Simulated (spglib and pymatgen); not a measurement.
Space group Fm-3m (No. 225); a = b = c = 5.899 Å, α = β = γ = 90.00°

| atom | site | symmetry | x | y | z |
|---|---|---|---|---|---|
| Al | 8c | -43m | 0.2500 | 0.2500 | 0.2500 |
| Pd | 4a | m-3m | 0.0000 | 0.0000 | 0.0000 |

Which reflections appear in the electron diffraction pattern down [211]?

one of each Friedel pair, out to 0.96 1/Å (kinematic intensities, thin crystal, no double diffraction; above 0.5 % of the strongest):

```json
[
 {"hkl": "1 -1 -1", "g (1/Å)": "0.294", "d (Å)": "3.406", "I (%)": "53"},
 {"hkl": "0 2 -2", "g (1/Å)": "0.479", "d (Å)": "2.086", "I (%)": "100"},
 {"hkl": "1 1 -3", "g (1/Å)": "0.562", "d (Å)": "1.779", "I (%)": "24"},
 {"hkl": "1 -3 1", "g (1/Å)": "0.562", "d (Å)": "1.779", "I (%)": "24"},
 {"hkl": "2 -2 -2", "g (1/Å)": "0.587", "d (Å)": "1.703", "I (%)": "1.8"},
 {"hkl": "2 0 -4", "g (1/Å)": "0.758", "d (Å)": "1.319", "I (%)": "1.5"},
 {"hkl": "2 -4 0", "g (1/Å)": "0.758", "d (Å)": "1.319", "I (%)": "1.5"},
 {"hkl": "3 -3 -3", "g (1/Å)": "0.881", "d (Å)": "1.135", "I (%)": "9.3"},
 {"hkl": "0 4 -4", "g (1/Å)": "0.959", "d (Å)": "1.043", "I (%)": "20"}
]
```

Structure: Materials Project mp-16522, relaxed with DFT. Analysis: spglib and pymatgen, 0.01 Å.
